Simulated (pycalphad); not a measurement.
An equivalent pycalphad script:

```python
from pycalphad import Database, equilibrium, calculate, variables as v
import numpy as np
db = Database('COST507.tdb')
comps = ['CU', 'AL', 'VA']
phases = ['ALCU_DELTA', 'ALCU_EPSILON', 'ALCU_ETA', 'ALCU_PRIME', 'ALCU_THETA', 'ALCU_ZETA', 'BCC_A2', 'FCC_A1', 'GAMMA_D83', 'GAMMA_H', 'LIQUID']
eq = equilibrium(db, comps, phases, {v.X('AL'): 0.0553, v.T: np.arange(2050, 499, -50), v.P: 101325, v.N: 1}, output=['HM', 'SM'])
```

Source of the numbers: pycalphad with the COST 507 light-alloy database (1999); pressure 1 atm. The data set is of 1999 and partly superseded. Phase fractions are per mole of atoms. Diffusion is slow at the low end, where real alloys seldom reach equilibrium.

Results at three of the temperatures:

```
T = 1850.00 K, P = 101325 Pa, N = 1 mol of atoms
G = -121996 J/mol, H = 53091 J/mol, S = 94.64 J/(mol K)  (SER reference)
chemical potentials (J/mol): Cu -116317, Al -219016
phase             fraction      x(Cu)      x(Al)
LIQUID              1.0000     0.9447     0.0553
```

```
T = 1400.00 K, P = 101325 Pa, N = 1 mol of atoms
G = -81313 J/mol, H = 38752 J/mol, S = 85.76 J/(mol K)  (SER reference)
chemical potentials (J/mol): Cu -75912, Al -173573
phase             fraction      x(Cu)      x(Al)
LIQUID              1.0000     0.9447     0.0553
```

```
T = 1350.00 K, P = 101325 Pa, N = 1 mol of atoms
G = -77113 J/mol, H = 24663 J/mol, S = 75.39 J/(mol K)  (SER reference)
chemical potentials (J/mol): Cu -71813, Al -167659
phase             fraction      x(Cu)      x(Al)
FCC_A1              1.0000     0.9447     0.0553
```

Changes of the phase set, refined by bisection:

```tsv
T (K)	phases above	phases below
1356.7	liquid	fcc + liquid
1356.3	fcc + liquid	fcc
```

FCC_A1 is fcc.
